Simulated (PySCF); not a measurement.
Gas-phase reaction: SiCl₂ + 2 SiCl₂F₂ = 2 SiCl₃F + SiF₂

Computed with PySCF and rigid-rotor harmonic-oscillator thermochemistry at 1 bar. † marks an energy on the PBE0/def2-TZVP geometry and frequencies; other levels use their own. All species are closed-shell singlets.

PBE0/def2-QZVP† gives ΔH°(298 K) = 13 kJ.

Question: What do LDA/def2-TZVP†, PBE/def2-SVP, M06-2X/def2-TZVP† give?

Answer: LDA/def2-TZVP†: 9 kJ; PBE/def2-SVP: 10 kJ; M06-2X/def2-TZVP†: 18 kJ. For scale, ΔH°(298 K) is 13 kJ at this level, 4 kJ at ωB97M-V/def2-TZVP†, and runs from 0 to 26 kJ over the 20 levels computed.
